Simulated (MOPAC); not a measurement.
MOPAC input (PM3):

```
PM3 FORCE THERMO(298,298) PRECISE LET CHARGE=-1 GEO-OK AUX(PRECISION=9) THREADS=1
HBrFGe

Ge   -1.03974761 1   -0.33714357 1    0.24843139 1
F    -1.52194840 1    1.33056232 1   -0.09904024 1
Br    1.34762087 1    0.01041617 1   -0.18118758 1
H    -1.32605271 1   -0.99418784 1   -1.12283635 1
```

Output:

```
 *******************************************************************************
 **                                                                           **
 **                              MOPAC v23.2.5                                **
 **                                                                           **
 *******************************************************************************
 ** MOPAC's Digital Object Identifier: https://doi.org/10.5281/zenodo.6511958 **
 **                                                                           **
 ** Please cite the open-source release paper for use of this MOPAC version:  **
 ** J. E. Moussa and J. J. P. Stewart (2026)                                  **
 ** MOPAC: An open-source semiempirical molecular orbital program             **
 ** J. Open Source Softw., 11(119), 8025, https://doi.org/10.21105/joss.08025 **
 *******************************************************************************

                              PM3 CALCULATION RESULTS

 *******************************************************************************
 *  PM3        - The PM3 Hamiltonian to be used
 *  GEO-OK     - OVERRIDE INTERATOMIC DISTANCE AND OTHER SAFETY CHECKS
 *
 *
 *
 *                 CHARGE ON SYSTEM = -1
 *
 *
 *
 *  LET        - OVERRIDE SOME SAFETY CHECKS
 *  PRECISE    - TIGHTER CRITERIA TO BE USED
 *  FORCE      - FORCE CALCULATION SPECIFIED
 *  AUX        - OUTPUT AUXILIARY INFORMATION
 *  THERMO     - THERMODYNAMIC QUANTITIES TO BE CALCULATED
 *******************************************************************************
PM3 FORCE THERMO(298,298) PRECISE LET CHARGE=-1 GEO-OK AUX(PRECISION=9) THREADS=1
 HBrFGe

   ATOM   CHEMICAL          X               Y               Z
  NUMBER   SYMBOL      (ANGSTROMS)     (ANGSTROMS)     (ANGSTROMS)

     1      Ge         -1.03974761  *  -0.33714357  *   0.24843139  *
     2       F         -1.52194840  *   1.33056232  *  -0.09904024  *
     3      Br          1.34762087  *   0.01041617  *  -0.18118758  *
     4       H         -1.32605271  *  -0.99418784  *  -1.12283635  *

          CARTESIAN COORDINATES

    NO.       ATOM           X           Y           Z

     1        Ge         -1.0397     -0.3371      0.2484
     2         F         -1.5219      1.3306     -0.0990
     3        Br          1.3476      0.0104     -0.1812
     4         H         -1.3261     -0.9942     -1.1228

  H: (PM3): J. J. P. STEWART, J. COMP. CHEM. 10, 209 (1989).
  F: (PM3): J. J. P. STEWART, J. COMP. CHEM. 10, 209 (1989).
 Ge: (PM3): J. J. P. STEWART, J. COMP. CHEM. 12, 320-341 (1991).
 Br: (PM3): J. J. P. STEWART, J. COMP. CHEM. 10, 209 (1989).

           Empirical Formula: H Ge F Br  =     4 atoms

      MOLECULAR POINT GROUP   :   C1

      RHF CALCULATION, NO. OF DOUBLY OCCUPIED LEVELS = 10

          HEAT OF FORMATION =    -123.466922 KCALS/MOLE

          CARTESIAN COORDINATE DERIVATIVES

   NUMBER  ATOM         X            Y            Z

     1      Ge     -0.003889     0.004983     0.006616
     2       F      0.016931    -0.003590    -0.007881
     3      Br     -0.003410    -0.000064    -0.001483
     4       H     -0.009632    -0.001329     0.002747

 DIPOLE           X         Y         Z       TOTAL
 POINT-CHG.    -2.297    -7.667    -2.301     8.328
 HYBRID         1.558     1.540     2.787     3.545
 SUM           -0.739    -6.127     0.485     6.191

          GRADIENT NORM =   0.02369

          MOLECULAR WEIGHT =  172.50

          ROTATIONAL CONSTANTS IN CM(-1)

          A =    0.36083779   B =    0.06100455   C =    0.05292319

           PRINCIPAL MOMENTS OF INERTIA IN UNITS OF 10**(-40)*GRAM-CM**2

          A =       77.5771   B =      458.8633   C =      528.9317

          ORIENTATION OF MOLECULE IN FORCE CALCULATION

    NO.       ATOM         X         Y         Z

     1         Ge      -0.0829   -1.1288   -0.0089
     2          F       1.6875   -1.1288   -0.0089
     3         Br      -0.3214    1.3101   -0.0089
     4          H      -0.3547   -1.2877    1.5060

    FIRST DERIVATIVES WILL BE USED IN THE CALCULATION OF SECOND DERIVATIVES

    FOR POINT-GROUP C1   THERE ARE   1 UNIQUE SYMMETRY FUNCTIONS.

(To convert to Hartree/Bohr^2, multiply by (10^(-21) x N x a0^2)/(4.184 x 627.51) =  0.0642)

           FORCE MATRIX IN MILLIDYNES/ANGSTROM

                 Ge  1       F  2      Br  3       H  4
 ------------------------------------------------------
    Ge    1   5.665649
     F    2   4.400790   4.511354
    Br    3   1.913325   0.113730   1.868910
     H    4   1.938297   0.332475   0.147776   2.033106

          HEAT OF FORMATION =    -123.466922 KCALS/MOLE

          ZERO POINT ENERGY       6.000 KCAL/MOL

           NORMAL COORDINATE ANALYSIS (Total motion = 1 Angstrom)

   Root No.       1         2         3         4         5         6

                 1 A       2 A       3 A       4 A       5 A       6 A

                  89.9     293.4     537.3     678.0     749.2    1849.3

           1   -0.0904   -0.0096   -0.0027   -0.0571    0.0304    0.0037
           2   -0.0574    0.3164   -0.0136    0.0040    0.0020    0.0020
           3    0.0024   -0.0004   -0.0109   -0.0113   -0.0125   -0.0123
           4   -0.1058   -0.0201    0.0101    0.1743   -0.1576   -0.0010
           5    0.5791   -0.0656    0.0074    0.0013   -0.0042   -0.0002
           6   -0.0043   -0.0050    0.0049    0.0346    0.0372   -0.0033
           7    0.1083    0.0151    0.0001    0.0012    0.0000   -0.0000
           8   -0.0836   -0.2757   -0.0015   -0.0031   -0.0010   -0.0006
           9   -0.0012    0.0024    0.0076   -0.0004    0.0002   -0.0000
          10   -0.0791   -0.1294   -0.0035    0.7328    0.7834   -0.2429
          11   -0.1475    0.3067    0.9567   -0.0710    0.0115   -0.0996
          12   -0.0034   -0.0615    0.0929    0.1910    0.1807    0.9473

           MASS-WEIGHTED COORDINATE ANALYSIS (NORMAL COORDINATES)

   Root No.       1         2         3         4         5         6

                 1 A       2 A       3 A       4 A       5 A       6 A

                  89.9     293.4     537.3     678.0     749.2    1849.3

           1   -0.2575   -0.0221   -0.0233   -0.4069    0.2334    0.0316
           2   -0.1637    0.7317   -0.1183    0.0286    0.0156    0.0175
           3    0.0070   -0.0010   -0.0947   -0.0802   -0.0961   -0.1054
           4   -0.1543   -0.0238    0.0450    0.6350   -0.6198   -0.0045
           5    0.8441   -0.0777    0.0327    0.0048   -0.0164   -0.0007
           6   -0.0062   -0.0060    0.0217    0.1260    0.1461   -0.0145
           7    0.3237    0.0366    0.0006    0.0092    0.0000   -0.0003
           8   -0.2500   -0.6690   -0.0132   -0.0229   -0.0080   -0.0050
           9   -0.0035    0.0057    0.0690   -0.0030    0.0019   -0.0000
          10   -0.0266   -0.0353   -0.0036    0.6150    0.7094   -0.2455
          11   -0.0495    0.0836    0.9793   -0.0595    0.0104   -0.1007
          12   -0.0011   -0.0168    0.0950    0.1603    0.1637    0.9576

          DESCRIPTION OF VIBRATIONS

 VIBRATION          1    1A          ATOM PAIR     ENERGY CONTRIBUTION    RADIAL
 FREQUENCY            89.86         Ge1 -- F 2         +34.8% (108.2%)      1.0%
 TRANSITION DIPOLE   0.5659         Ge1 -- Br3         +33.2% (105.7%)      5.9%
 TRAVEL (Ang.)       0.2387         Ge1 -- H 4         +32.0% (103.7%)      5.5%
 REDUCED MASS       13.1684
 EFFECTIVE MASS     53.7431
 FORCE CONSTANT      0.0627

 VIBRATION          2    2A          ATOM PAIR     ENERGY CONTRIBUTION    RADIAL
 FREQUENCY           293.43         Ge1 -- Br3         +61.4% (100.6%)     99.7%
 TRANSITION DIPOLE   3.4644         Ge1 -- F 2         +20.3% ( 57.8%)      0.0%
 TRAVEL (Ang.)       0.0789         Ge1 -- H 4         +18.3% ( 54.9%)      0.7%
 REDUCED MASS       36.9536
 EFFECTIVE MASS     76.5605
 FORCE CONSTANT      1.8746

 VIBRATION          3    3A          ATOM PAIR     ENERGY CONTRIBUTION    RADIAL
 FREQUENCY           537.28         Ge1 -- H 4         +98.8% ( 99.3%)      0.4%
 TRANSITION DIPOLE   0.7051         Ge1 -- F 2          +0.8% (  9.0%)     11.4%
 TRAVEL (Ang.)       0.3566         Ge1 -- Br3          +0.4% (  5.9%)     27.2%
 REDUCED MASS        0.9867
 EFFECTIVE MASS      1.7333
 FORCE CONSTANT      0.1678

 VIBRATION          4    4A          ATOM PAIR     ENERGY CONTRIBUTION    RADIAL
 FREQUENCY           678.02         Ge1 -- F 2         +52.7% ( 78.3%)     96.2%
 TRANSITION DIPOLE   1.7851         Ge1 -- H 4         +43.8% ( 71.4%)      0.4%
 TRAVEL (Ang.)       0.1324         Ge1 -- Br3          +3.4% ( 20.0%)      4.6%
 REDUCED MASS        5.6736
 EFFECTIVE MASS     18.3116
 FORCE CONSTANT      1.5367

 VIBRATION          5    5A          ATOM PAIR     ENERGY CONTRIBUTION    RADIAL
 FREQUENCY           749.16         Ge1 -- H 4         +53.3% ( 68.5%)     10.0%
 TRANSITION DIPOLE   0.8855         Ge1 -- F 2         +45.3% ( 63.1%)     92.4%
 TRAVEL (Ang.)       0.1558         Ge1 -- Br3          +1.4% ( 11.1%)      0.0%
 REDUCED MASS        3.7084
 EFFECTIVE MASS     11.2101
 FORCE CONSTANT      1.2263

 VIBRATION          6    6A          ATOM PAIR     ENERGY CONTRIBUTION    RADIAL
 FREQUENCY          1849.31         Ge1 -- H 4        +100.0% (100.0%)     99.4%
 TRANSITION DIPOLE   1.8615
 TRAVEL (Ang.)       0.1916
 REDUCED MASS        0.9937
 EFFECTIVE MASS      1.2099
 FORCE CONSTANT      2.0023

      SYMMETRY NUMBER FOR POINT-GROUP C1  =  1

          SYSTEM IS A GROUND STATE

 HBrFGe

          MOLECULE IS NOT LINEAR

          THERE ARE  6 GENUINE VIBRATIONS IN THIS SYSTEM
          THIS THERMODYNAMICS CALCULATION IS LIMITED TO
          MOLECULES WHICH HAVE NO INTERNAL ROTATIONS

                    CALCULATED THERMODYNAMIC PROPERTIES
                                          *
   TEMP. (K)   PARTITION FUNCTION   H.O.F.    ENTHALPY  HEAT CAPACITY ENTROPY
                                   KCAL/MOL   CAL/MOLE    CAL/K/MOL  CAL/K/MOL

 298.00  VIB.     0.4330D+01                  1001.7548     6.4387     6.2738
         ROT.     0.1548D+06                   888.2803     2.9808    26.7276
         INT.     0.6702D+06                  1890.0351     9.4195    33.0014
         TRA.     0.2190D+28                  1480.4672     4.9680    41.3410
         TOT.                     -123.467    3370.5022    14.3875    74.3424

   *: NOTE: HEATS OF FORMATION ARE RELATIVE TO THE
            ELEMENTS IN THEIR STANDARD STATE AT 298K
              (=  Standard Enthalpy of Formation).

            Hvib:  Zero-point energy is not included.
                   frequencies of less than zero cm-1 are not included.
            Hrot = (3/2)RT
            Htra = (3/2)RT + pV = (5/2)RT

            Heat capacity is Cp, not Cv

          For more information, see: HTTP://OpenMOPAC.net/Manual/thermochemistry.html

           FORCE CONSTANT IN CARTESIAN COORDINATES (Millidynes/A)

    ATOM   CHEMICAL       X               Y               Z
   NUMBER   SYMBOL  FORCE CONSTANT  FORCE CONSTANT  FORCE CONSTANT

      1      Ge        4.741414        2.220826        2.083302
      2       F        4.498127        0.075457        0.225678
      3      Br        0.047087        1.856853        0.065284
      4       H        0.393444        0.186345        1.879675

 **********************
 *                    *
 * JOB ENDED NORMALLY *
 *                    *
 **********************

 == MOPAC DONE ==
```

The dipole moment of an ion depends on the origin.
